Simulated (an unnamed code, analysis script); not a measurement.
# CrTe4Au: E(q) by the generalised Bloch theorem

Wanted: E(q) and the moments of CrTe4Au along a path through the zone.

Main program and level: unnamed code; PBEsol with U = 3.5 eV on Cr d (ortho-atomic projectors), PAW set soft_1 (files made for PBE).

## Step 1: Set-up

Symmetry: P2/m, No. 10, monoclinic system. The conventional cell has a = 5.608 Å, b = 4.042 Å, c = 7.573 Å, α = 90.00°, β = 91.10°, γ = 90.00°. Nearest to Cr lie 6 Te at 2.75 to 2.77 Å. Nearest to Te lie 2 Au at 2.69 Å and 1 Cr at 2.75 Å. Nearest to Te lie 2 Cr at 2.77 Å and 1 Te at 2.85 Å and 1 Au at 3.32 Å. Au has 6 Te at 2.69 to 3.32 Å nearest. Farther neighbours and most contacts between anions are not listed.

As a file:

```cif
data_structure
_symmetry_space_group_name_H-M 'P2/m'
_symmetry_Int_Tables_number 10
_cell_length_a 5.6079
_cell_length_b 4.0416
_cell_length_c 7.5731
_cell_angle_alpha 90.000
_cell_angle_beta 91.096
_cell_angle_gamma 90.000
_cell_volume 171.61
loop_
_atom_site_label
_atom_site_type_symbol
_atom_site_symmetry_multiplicity
_atom_site_Wyckoff_symbol
_atom_site_fract_x
_atom_site_fract_y
_atom_site_fract_z
_atom_site_occupancy
Cr1 Cr 1 f 0.00000 0.50000 0.50000 1
Te1 Te 2 n 0.78514 0.50000 0.17000 1
Te2 Te 2 m 0.70269 0.00000 0.61606 1
Au1 Au 1 a 0.00000 0.00000 0.00000 1
```

The cell comes from the Materials Project, a database of computed structures, and the real compound, where it exists, may take another one.

## Step 2: Starting state

A collinear run comes first: it shows whether moments survive, and how large they are.

Contents of input.yaml:

```yaml
crystal:
  lattice:
    - [5.6078991734, 0.0, 0.0]
    - [0.0, 4.04164281, 0.0]
    - [-0.1448778543, 0.0, 7.5716833563]
  atoms:
    - { symbol: Cr, position: [0.0, 0.5, 0.5], spin: 3.0 }
    - { symbol: Te, position: [0.78514469, 0.5, 0.16999537] }
    - { symbol: Te, position: [0.70268527, 0.0, 0.61605974] }
    - { symbol: Te, position: [0.21485531, 0.5, 0.83000463] }
    - { symbol: Te, position: [0.29731473, 0.0, 0.38394026] }
    - { symbol: Au, position: [0.0, 0.0, 0.0] }
magnetization:
  spin_polarized: true
kpoints:
  mp_grid: { grid: [6, 8, 4] }
hamiltonian:
  xc: pbesol
  hubbard:
    projectors: ortho-atomic
    sites: [{ species: Cr, l: d, u_eff: 3.5 }]
  pseudopotentials: { kind: paw, paw: { folder: soft_1 }, xc_functional: pbe }
scf:
  occupations: { method: fermi_dirac, width: 0.05 }
  max_iter: 120
  convergence: { dr2_threshold: 1.0e-08 }
output:
  write_density: true
  write_potential: true
  elf: true
  volumetric_format: npy
```

Command:

```sh
> dft run input.yaml --threads 2 --pin off --max-ram 5632MiB --backend cpu --events-out ev --progress --plain --runs-dir out
```

Numbers of over 12 decimals in the logs are rounded to 6 here.

Log:

```text
Engine: dft, aarch64-unknown-linux-gnu
Pseudopotentials: kind: paw
Pseudopotential: Cr, paw, valence charge 14, recommended cutoff 420 eV (normal), soft_1/Cr.paw
Pseudopotential: Te, paw, valence charge 16, recommended cutoff 420 eV (normal), soft_1/Te.paw
Pseudopotential: Au, paw, valence charge 19, recommended cutoff 420 eV (normal), soft_1/Au.paw
Functional definition: PBEsol
  exchange = pbesol_x
  correlation = pbesol_c
Crystal: 6 atoms, lattice volume = 171.613 Å³
Basis set: ecut = 420 eV, 3389 PW (Γ)
Bands: 60, of which v1, the nominal top of the filled ones, is band 49 counted from 1 (48 counted from 0)
Symmetry: 4 space group operations
Space group: P2/m (ITA 10), of the structure as read, at distance tolerance 5.6e-5 Å
Magnetic group: BNS 10.42 (UNI 49), of the structure as read, at distance tolerance 5.6e-5 Å
k-points: 70 of 192
Non-local potential: Cr, projectors of the file, l = 0: 3, l = 1: 2, l = 2: 3, l = 3: 1
Non-local potential: Te, projectors of the file, l = 0: 2, l = 1: 2, l = 2: 2, l = 3: 1
Non-local potential: Au, projectors of the file, l = 0: 3, l = 1: 2, l = 2: 2, l = 3: 1
PAW form: soft (Blöchl's): semilocal exchange-correlation on the pseudo side does not see the compensation charge
PAW frozen core: Cr, regenerated for the run's functional, and the local potential with it (the file was generated under x = pbe(κ = 0.804, μ = 0.219515), c = pbe(β = 0.066725))
PAW frozen core: Te, regenerated for the run's functional, and the local potential with it (the file was generated under x = pbe(κ = 0.804, μ = 0.219515), c = pbe(β = 0.066725))
PAW frozen core: Au, regenerated for the run's functional, and the local potential with it (the file was generated under x = pbe(κ = 0.804, μ = 0.219515), c = pbe(β = 0.066725))
PAW one-centre angular grid: Cr, 590 points (default); XC on 64 Gauss nodes
PAW one-centre angular grid: Te, 590 points (default); XC on 64 Gauss nodes
PAW one-centre angular grid: Au, 590 points (default); XC on 64 Gauss nodes
Initial density: superposition of atomic densities (chi_scale 0.1, normalization cell, long waves kept (reshape's long-wave potential 0.33 eV rms))
Starting moments: Σ|m| = 3 μB on 1 of 6 sites
Initial wavefunctions: pseudopotential atomic-orbital guess
Functional: x = pbesol(κ = 0.804, μ = 0.123457), c = pbesol(β = 0.046)
SCF iter   1: F=—  HF=-43979.057764 eV  |F-HF|=—  |Δ(HF+E_count)|=         —  Δρ=1.66e-1 (↑1.33e-1 ↓1.66e-1)  dr2=4.51e2  dr2_m=1.75e0  M=1.649 μB ∫|m|=2.199 μB  β_m=0.30  ethr=3.10e-3  ⟨swp⟩=8.7  Hψ=36158  notcnv=0  defer=56
preconditioner: auto → Kerker (q_TF=auto, 2.481 Å⁻¹)  [metal: Δε(μ)=0.002 eV  Ē_g=7.863 eV  σ=0.050 eV  W_gap=0.01  n_scr=42 (ndim 8)  ℏωp=18.1 eV  f_vac=0.039  D(μ)=8.45/eV (n_scr^D=76)]
spin=Collinear: Kerker preconditioning applied to the charge; magnetization (m = ρ↑ − ρ↓) channel mixes plain (no charge-response kernel on spin).
SCF iter   2: F=—  HF=-43967.552348 eV  |F-HF|=—  |Δ(HF+E_count)|=    1.15e1  Δρ=1.14e-1 (↑1.14e-1 ↓4.90e-2)  dr2=4.98e1  dr2_m=1.94e0  M=1.626 μB ∫|m|=2.201 μB  β_m=0.30  ethr=3.10e-3  ⟨swp⟩=5.0  Hψ=22808  notcnv=0  defer=345
SCF iter   3: F=—  HF=-43962.818451 eV  |F-HF|=—  |Δ(HF+E_count)|=    4.73e0  Δρ=3.15e-2 (↑2.17e-2 ↓3.15e-2)  dr2=4.10e0  dr2_m=6.46e-1  M=3.020 μB ∫|m|=3.827 μB  β_m=1.00  ethr=3.10e-3  ⟨swp⟩=3.8  Hψ=19093  notcnv=0  defer=461
SCF iter   4: F=—  HF=-43963.017337 eV  |F-HF|=—  |Δ(HF+E_count)|=   1.99e-1  Δρ=1.36e-2 (↑1.36e-2 ↓1.21e-2)  dr2=2.93e0  dr2_m=1.02e-1  M=3.123 μB ∫|m|=4.312 μB  β_m=1.00  ethr=3.10e-3  ⟨swp⟩=2.2  Hψ=13134  notcnv=0  defer=451
SCF iter   5: F=—  HF=-43962.837736 eV  |F-HF|=—  |Δ(HF+E_count)|=   1.80e-1  Δρ=6.66e-3 (↑6.66e-3 ↓4.83e-3)  dr2=7.92e-1  dr2_m=1.16e-2  M=3.098 μB ∫|m|=4.487 μB  β_m=0.30  ethr=3.02e-3  ⟨swp⟩=2.9  Hψ=16575  notcnv=0  defer=456
Mixer restart at iter 5: flushing history
spin-set hold released at iteration 5 (site moments contracting): the magnetisation degrees of freedom join the quasi-Newton model from the next iteration; the mixer history was flushed
SCF iter   6: F=—  HF=-43962.977644 eV  |F-HF|=—  |Δ(HF+E_count)|=   1.40e-1  Δρ=3.83e-3 (↑3.83e-3 ↓3.53e-3)  dr2=4.31e-1  dr2_m=5.51e-3  M=3.092 μB ∫|m|=4.517 μB  β_m=0.60  ethr=8.16e-4  ⟨swp⟩=2.3  Hψ=10066  notcnv=0  defer=444
SCF iter   7: F=—  HF=-43963.135421 eV  |F-HF|=—  |Δ(HF+E_count)|=   1.58e-1  Δρ=7.32e-3 (↑7.32e-3 ↓1.41e-3)  dr2=2.74e-1  dr2_m=2.06e-2  M=3.120 μB ∫|m|=4.691 μB  β_m=0.53  ethr=4.44e-4  ⟨swp⟩=2.9  Hψ=10683  notcnv=0  defer=451
SCF iter   8: F=—  HF=-43963.112859 eV  |F-HF|=—  |Δ(HF+E_count)|=   2.26e-2  Δρ=1.36e-3 (↑1.12e-3 ↓1.36e-3)  dr2=6.11e-2  dr2_m=6.67e-4  M=3.098 μB ∫|m|=4.682 μB  β_m=0.66  ethr=2.83e-4  ⟨swp⟩=2.9  Hψ=11122  notcnv=0  defer=436
SCF iter   9: F=—  HF=-43963.105855 eV  |F-HF|=—  |Δ(HF+E_count)|=   7.00e-3  Δρ=8.00e-4 (↑8.00e-4 ↓6.25e-4)  dr2=2.13e-2  dr2_m=1.31e-4  M=3.099 μB ∫|m|=4.714 μB  β_m=0.83  ethr=6.30e-5  ⟨swp⟩=2.1  Hψ=9442  notcnv=0  defer=435
[...]
SCF 1 converged in 17 iterations: F = -43963.103774 eV  dr2 = 4.68e-9
  greatest PAW one-centre occupation: 1.000 electrons in one spin orbital (limit 2), on the Au atom at site 5 (counted from 0), in its partial waves of l = 0
Symmetry: 2 space group operations
k-points: 100 of 192
Initial density: read from a saved state, or passed on in memory by an earlier SCF of this step, an earlier step, the calling program or the single point that the run made first
Starting moments: Σ|m| = 3 μB on 1 of 6 sites; this step starts from the density that it was given
[...]
preconditioner: auto → Kerker (q_TF=auto, 2.481 Å⁻¹)  [metal: Δε(μ)=0.006 eV  Ē_g=8.703 eV  σ=0.050 eV  W_gap=0.03  n_scr=42 (ndim 8)  ℏωp=18.1 eV  f_vac=0.048  D(μ)=1.20/eV (n_scr^D=4)]
spin=Collinear: Kerker preconditioning applied to the charge; magnetization (m = ρ↑ − ρ↓) channel mixes plain (no charge-response kernel on spin).
[...]
SCF iter   6: F=-43963.103774 eV  HF=-43963.103774 eV  |F-HF|=2.18e-10  |Δ(HF+E_count)|=   2.02e-9  Δρ=2.61e-7 (↑2.61e-7 ↓1.54e-7)  dr2=2.40e-10  dr2_m=1.25e-11  M=3.097 μB ∫|m|=4.714 μB  ethr=8.56e-12  ⟨swp⟩=1.0  Hψ=34246  notcnv=0
SCF iter   7: F=-43963.103774 eV  HF=-43963.103774 eV  |F-HF|=2.11e-10  |Δ(HF+E_count)|=  7.28e-12  Δρ=2.61e-7 (↑2.61e-7 ↓1.54e-7)  dr2=2.40e-10  dr2_m=1.24e-11  M=3.097 μB ∫|m|=4.714 μB  ethr=1.00e-12  ⟨swp⟩=1.5  Hψ=35113  notcnv=0
SCF 2 converged in 7 iterations: F = -43963.103774 eV  dr2 = 2.40e-10
SCF iter   1: F=—  HF=-43962.549502 eV  |F-HF|=—  |Δ(HF+E_count)|=         —  Δρ=1.49e-2 (↑1.49e-2 ↓1.43e-4)  dr2=4.12e-1  dr2_m=8.76e-2  M=3.126 μB ∫|m|=4.308 μB  ethr=1.03e-6  ⟨swp⟩=1.0  Hψ=63390  notcnv=0
preconditioner: auto → Kerker (q_TF=auto, 2.481 Å⁻¹)  [metal: Δε(μ)=0.010 eV  Ē_g=8.702 eV  σ=0.050 eV  W_gap=0.05  n_scr=42 (ndim 8)  ℏωp=18.1 eV  f_vac=0.048  D(μ)=1.25/eV (n_scr^D=4)]
spin=Collinear: Kerker preconditioning applied to the charge; magnetization (m = ρ↑ − ρ↓) channel mixes plain (no charge-response kernel on spin).
SCF iter   2: F=—  HF=-43963.124415 eV  |F-HF|=—  |Δ(HF+E_count)|=         —  Δρ=8.04e-3 (↑8.04e-3 ↓9.09e-4)  dr2=2.34e-1  dr2_m=2.35e-2  M=3.073 μB ∫|m|=4.732 μB  ethr=1.03e-6  ⟨swp⟩=1.6  Hψ=37091  notcnv=0
SCF iter   3: F=—  HF=-43963.105324 eV  |F-HF|=—  |Δ(HF+E_count)|=   1.91e-2  Δρ=1.13e-3 (↑1.13e-3 ↓6.90e-4)  dr2=1.03e-2  dr2_m=7.53e-4  M=3.095 μB ∫|m|=4.749 μB  ethr=1.03e-6  ⟨swp⟩=1.6  Hψ=28250  notcnv=0
SCF iter   4: F=—  HF=-43963.103826 eV  |F-HF|=—  |Δ(HF+E_count)|=   1.50e-3  Δρ=4.20e-4 (↑4.20e-4 ↓9.09e-5)  dr2=4.70e-4  dr2_m=5.90e-5  M=3.096 μB ∫|m|=4.716 μB  ethr=1.03e-6  ⟨swp⟩=1.0  Hψ=24745  notcnv=0
SCF iter   5: F=—  HF=-43963.103775 eV  |F-HF|=—  |Δ(HF+E_count)|=   5.16e-5  Δρ=3.33e-5 (↑2.87e-5 ↓3.33e-5)  dr2=6.80e-6  dr2_m=2.90e-7  M=3.097 μB ∫|m|=4.716 μB  ethr=4.84e-7  ⟨swp⟩=1.0  Hψ=17568  notcnv=0
SCF iter   6: F=—  HF=-43963.103774 eV  |F-HF|=—  |Δ(HF+E_count)|=   2.38e-7  Δρ=2.14e-6 (↑2.08e-6 ↓2.14e-6)  dr2=6.94e-8  dr2_m=1.05e-9  M=3.097 μB ∫|m|=4.714 μB  ethr=7.01e-9  ⟨swp⟩=1.0  Hψ=17402  notcnv=0
SCF iter   7: F=-43963.103774 eV  HF=-43963.103774 eV  |F-HF|=5.53e-10  |Δ(HF+E_count)|=   3.44e-9  Δρ=2.62e-7 (↑2.62e-7 ↓2.31e-7)  dr2=6.33e-10  dr2_m=1.99e-11  M=3.097 μB ∫|m|=4.714 μB  ethr=1.03e-11  ⟨swp⟩=2.0  Hψ=21035  notcnv=0
SCF iter   8: F=-43963.103774 eV  HF=-43963.103774 eV  |F-HF|=5.75e-10  |Δ(HF+E_count)|=  2.18e-11  Δρ=2.67e-7 (↑2.67e-7 ↓2.36e-7)  dr2=6.46e-10  dr2_m=2.18e-11  M=3.097 μB ∫|m|=4.714 μB  ethr=1.00e-12  ⟨swp⟩=1.0  Hψ=27028  notcnv=0
SCF 3 converged in 8 iterations: F = -43963.103774 eV  dr2 = 6.46e-10
an SCF from another whole filling of 1 corrected shell (1 electron), with 2 of the crystal's symmetry operations given up (100 k-points in place of 70), reached no lower state that the run goes on to. This is no proof of a minimum. Whole fillings of corrected shells: 2 of 2 tried, 0 with no close
SCF converged after 17 iterations
Magnetization: 3.0966 μB (50.0483 up, 46.9517 down)
Absolute magnetization: 4.7137 μB (∫|ρ↑−ρ↓|, with the PAW one-centre terms)
Spin contamination: 0.5663 ħ² per cell (⟨S²⟩ above its minimum at these occupations)
Per-site moments (μB) at R_I (Å): [(3.510252, 1.135858), (-0.074960, 1.110858), (-0.155932, 1.144063), (-0.074960, 1.110858), (-0.155932, 1.144063), (0.00206065, 1.110858)]
Free energy (F): -43963.103774 eV
Harris-Foulkes:  -43963.103774 eV  (|F-HF|=4.22e-10)
Internal energy: -43963.093300 eV  (E = F + TS)
E sigma→0 (E₀):  -43963.098537 eV
Entropy (-TS):   -0.010475 eV (-1.746 meV/atom)
Fermi energy:    9.827399 eV
--- Per-component energies (eV) ---
  E_band       = -1672.336319
  E_kinetic    = 1566.540077
  E_local      = -11312.618092  (includes V_loc(G=0)·N_el)
  E_nonlocal   = 422.728954
  E_hartree    = 5362.984364
  E_xc         = -812.842123
  E_vxc        = -812.394046  (∫ρ·V_xc dr)
  E_hubbard    = 1.550313  (on-site DFT+U / exact-exchange correction)
  E_vhub       = -5.495222  (the Hubbard potential's part of the band-sum identity)
  E_paw        = -29158.658905  (= ΣΔE_a)
  E_vpaw       = -2257.068169  (= ΣTr[D̂ρ^β])
  E_aug_tail   = 0.002778  (compensation charges beyond the density's cutoff)
  E_ewald      = -10034.749439
  E_core_change = 1.968772  (= ΣΔE_core)
  E_smearing   = -0.010475  (= −TS)
  E_closure    = 0.000000  (closes the sum)
  Σ components = -43963.103774   (vs F -43963.103774, Δ=0.00e0)
--- Band table (eV; the first three rows and the last of 140) ---
  k-point 0 ↑: bands = [... 45 lower, 7.5554, 7.5840, 8.5894, 9.2961, 9.9230, 10.9461, 11.1817, 11.7713, ... 7 higher]
  k-point 1 ↑: bands = [... 45 lower, 7.7894, 7.8441, 8.4482, 9.0297, 9.4725, 10.4923, 11.3578, 11.6836, ... 7 higher]
  k-point 2 ↑: bands = [... 45 lower, 7.9735, 8.1568, 8.2324, 8.6273, 9.0639, 10.3908, 11.4948, 11.5581, ... 7 higher]
  k-point 69 ↓: bands = [... 45 lower, 8.8412, 9.0818, 10.2161, 10.3258, 11.6412, 13.2777, 13.4946, 13.7792, ... 7 higher]
Occupation matrices written to <dir>
```

It took 16 min on 2 threads of Arm Neoverse V2, shared host; peak memory 4.5 GiB.

Spin moment in the atom's sphere by atom:

```
atom  spin moment in the atom's sphere (μB)
 Cr1                                   3.51
 Te2                                  -0.07
 Te3                                  -0.16
 Te4                                  -0.07
 Te5                                  -0.16
 Au6                                   0.00
```

Tables count atoms from 1; parts of the log count from 0.

The run ends ferromagnetic on the main sites, with smaller opposed moments on others, with a net moment of 3.10 μB a cell. With one Cr atom carrying the moment, parallel order of its images is forced by the cell, not found.

Spin density in the ac plane at fractional y = 0.000, with atoms of Te and Au within 0.2 Å of it.

Ten even steps from '_' (-4.45 × 1e-2 e/Å³) to '@' (0.62 × 1e-2 e/Å³), each cell a mean:
```
%%%%%%%%%%%%%%%%%%%%%%%%%%%%%%##
##%%%%%%%%%%%%%%%%%%%%%%%%%%%%##
%%%%@@%%%%%%%%%%%%%%%%%%%%%%%%%%
%%%%%%%%%%%%%%%%%%####%%%%@@%%%%
%%%%%%%%%%%%%%%%##****##@@@@%%%%
%%%%%%%%%%%%%%##++==++%%@@@@%%%%
%%%%%%%%%%%%%%##++++++**@@%%##%%
%%@@%%%%%%%%%%##**##==..****++##
%%%%%%##**##%%%%%%@@%%----::--**
%%##++----++%%@@@@@@%%++..__--##
%%**::__::**%%@@@@@@##--..::++##
%%++....--##@@@@@@%%##**++**##%%
%%++--++::::%%%%##%%%%####%%%%@@
%%##**%%**--**++**##%%%%%%%%%%%%
%%%%%%@@@@##++==**##%%%%%%%%%%%%
%%%%@@@@%%**++++##%%%%%%%%%%%%%%
%%%%@@@@%%######%%%%%%%%%%%%%%%%
%%%%%%%%%%%%%%%%%%%%%%%%%%%%%%%%
##%%%%%%%%%%%%%%%%%%%%%%%%%%@@%%
##%%%%%%%%%%%%%%%%%%%%%%%%%%%%%%
%%####%%%%%%%%%%%%%%%%%%%%%%##%%
```
Columns run along a (5.6 Å), rows up along c (7.6 Å). Atoms in or near the plane, at fractional coordinates: Te at (0.70, 0.62), Te at (0.30, 0.38), Au at (0.00, 0.00).

Valence density in the ac plane at fractional y = 0.000, with atoms of Te and Au within 0.2 Å of it. It is the smooth field of the valence electrons, not physical close to the nuclei.

Ten steps, logarithmic in the rise over the least value, from '0' (0 e/Å³) to '9' (16 e/Å³), each cell a mean:
```
9852100000001478
7642100000001256
4321000000001123
1110000000111111
0000000011222111
0000000012444211
0000000124787421
0000001135898631
0001111235898521
1112222223565321
1123443222333211
1236886322111110
1247997421100000
0136997321000000
0124664210000000
0112332110000000
1111111000000011
2211000000000122
6531000000001235
8752100000001368
9863100000001479
```
Columns run along a (5.6 Å), rows up along c (7.6 Å). Atoms in or near the plane, at fractional coordinates: Te at (0.70, 0.62), Te at (0.30, 0.38), Au at (0.00, 0.00).

ELF in the ac plane at fractional y = 0.000, with atoms of Te and Au within 0.2 Å of it. It is the smooth field of the valence electrons, not physical close to the nuclei.

Values, 21 rows by 16 columns, each cell a mean:
```
0.69 0.57 0.45 0.31 0.22 0.11 0.04 0.01 0.01 0.01 0.05 0.15 0.27 0.40 0.50 0.60
0.52 0.47 0.36 0.26 0.19 0.09 0.04 0.02 0.02 0.03 0.05 0.10 0.21 0.33 0.44 0.50
0.38 0.33 0.27 0.22 0.15 0.07 0.04 0.03 0.06 0.14 0.18 0.15 0.16 0.22 0.31 0.37
0.24 0.23 0.21 0.16 0.10 0.05 0.04 0.08 0.25 0.50 0.58 0.48 0.32 0.21 0.20 0.23
0.13 0.13 0.11 0.08 0.05 0.04 0.05 0.21 0.55 0.75 0.74 0.67 0.58 0.42 0.22 0.14
0.07 0.05 0.05 0.04 0.03 0.04 0.11 0.40 0.68 0.67 0.54 0.47 0.49 0.49 0.39 0.18
0.09 0.04 0.04 0.04 0.04 0.06 0.18 0.49 0.61 0.48 0.24 0.13 0.23 0.41 0.44 0.30
0.14 0.07 0.08 0.11 0.13 0.15 0.26 0.49 0.52 0.34 0.08 0.04 0.08 0.31 0.46 0.39
0.17 0.15 0.26 0.37 0.39 0.36 0.40 0.52 0.50 0.33 0.10 0.05 0.11 0.34 0.50 0.43
0.19 0.29 0.51 0.57 0.51 0.46 0.50 0.59 0.57 0.42 0.28 0.22 0.30 0.47 0.56 0.39
0.22 0.46 0.57 0.48 0.36 0.34 0.41 0.54 0.63 0.54 0.43 0.43 0.50 0.58 0.51 0.27
0.27 0.51 0.48 0.29 0.11 0.10 0.25 0.44 0.56 0.51 0.44 0.46 0.50 0.46 0.29 0.16
0.27 0.47 0.42 0.19 0.04 0.04 0.17 0.41 0.53 0.41 0.26 0.23 0.23 0.18 0.11 0.10
0.21 0.42 0.43 0.26 0.08 0.07 0.25 0.49 0.57 0.37 0.13 0.07 0.06 0.05 0.05 0.07
0.13 0.33 0.46 0.44 0.33 0.33 0.49 0.64 0.61 0.30 0.07 0.03 0.03 0.03 0.04 0.05
0.10 0.20 0.40 0.54 0.58 0.63 0.71 0.73 0.51 0.16 0.04 0.04 0.05 0.06 0.08 0.09
0.19 0.17 0.21 0.36 0.55 0.69 0.71 0.56 0.25 0.07 0.04 0.06 0.09 0.14 0.18 0.20
0.32 0.29 0.22 0.18 0.21 0.31 0.33 0.21 0.07 0.03 0.04 0.09 0.16 0.22 0.26 0.30
0.47 0.43 0.35 0.24 0.14 0.09 0.07 0.04 0.02 0.02 0.05 0.12 0.21 0.27 0.35 0.44
0.59 0.51 0.44 0.32 0.20 0.08 0.03 0.01 0.01 0.02 0.06 0.15 0.24 0.34 0.47 0.57
0.79 0.59 0.48 0.35 0.23 0.11 0.03 0.01 0.01 0.02 0.06 0.16 0.27 0.40 0.53 0.69
```
Columns run along a (5.6 Å), rows up along c (7.6 Å). Atoms in or near the plane, at fractional coordinates: Te at (0.70, 0.62), Te at (0.30, 0.38), Au at (0.00, 0.00).

## Step 3: The same state on a denser mesh

Levels at the Fermi energy are partly filled, so moments and energy differences can hang on the k-mesh, and the state is solved again on a denser one.

input.yaml, the sections that differ from step 2:

```yaml
crystal:
  lattice:
    - [5.6078991734, 0.0, 0.0]
    - [0.0, 4.04164281, 0.0]
    - [-0.1448778543, 0.0, 7.5716833563]
  atoms:
    - { symbol: Cr, position: [0.0, 0.5, 0.5], spin: 3.51 }
    - { symbol: Te, position: [0.78514469, 0.5, 0.16999537] }
    - { symbol: Te, position: [0.70268527, 0.0, 0.61605974] }
    - { symbol: Te, position: [0.21485531, 0.5, 0.83000463] }
    - { symbol: Te, position: [0.29731473, 0.0, 0.38394026] }
    - { symbol: Au, position: [0.0, 0.0, 0.0] }
kpoints:
  mp_grid: { grid: [7, 10, 5] }
basis:
  ecutwfc: 420.0
checkpoint:
  read: start
  write: ck
  compress: false
  write_wavefunctions: false
  write_every: 100000
# magnetization, hamiltonian, scf: as in step 2
# output: removed
```

Command:

```sh
> dft run input.yaml --threads 4 --pin off --max-ram 11264MiB --backend cpu --events-out ev --progress --plain --runs-dir out
```

Log:

```text
[...]
Per-site moments (μB) at R_I (Å): [(3.510396, 1.135858), (-0.077396, 1.110858), (-0.157469, 1.144063), (-0.077396, 1.110858), (-0.157469, 1.144063), (0.000697707, 1.110858)]
Free energy (F): -43963.099692 eV
[...]
Internal energy: -43963.088060 eV  (E = F + TS)
E sigma→0 (E₀):  -43963.093876 eV
Entropy (-TS):   -0.011632 eV (-1.939 meV/atom)
Fermi energy:    9.834383 eV
[...]
Occupation matrices written to <dir>
[key lines of the parts left out:]
SCF converged after 7 iterations
Magnetization: 3.0799 μB (50.0400 up, 46.9600 down)
```

It took 32 s on 4 threads; peak memory 1.8 GiB.

Spin moment in the atom's sphere by atom:

```
atom  spin moment in the atom's sphere (μB)
 Cr1                                   3.51
 Te2                                  -0.08
 Te3                                  -0.16
 Te4                                  -0.08
 Te5                                  -0.16
 Au6                                   0.00
```

The run ends ferromagnetic on the main sites, with smaller opposed moments on others, with a net moment of 3.08 μB a cell, against 3.10 μB on the first mesh.

Each spiral starts from these moments, tilted 90° from the rotation axis z (a flat spiral), and is free to relax. Spin–orbit coupling is switched off, so the energy does not depend on how the axis lies in the crystal. The folder named start holds the saved collinear state, from which each run begins.

The runs on spinors take the mesh 8×8×4.

(Part 1 of 2 ends here.)

[Logs and program files are shortened in this print: banners, set-up blocks, solver, clock and traceback lines can be left out without a mark of their own.]

[Logs are printed without paths, hosts, clocks, repeated set-up lines and the standing remarks that a program may print on its own settings, such as how far it seeks lower states.]

[Hosts, paths, dates, database ids (printed as entryN), source tags and the programs' standing remarks are cut or masked in the printed files.]
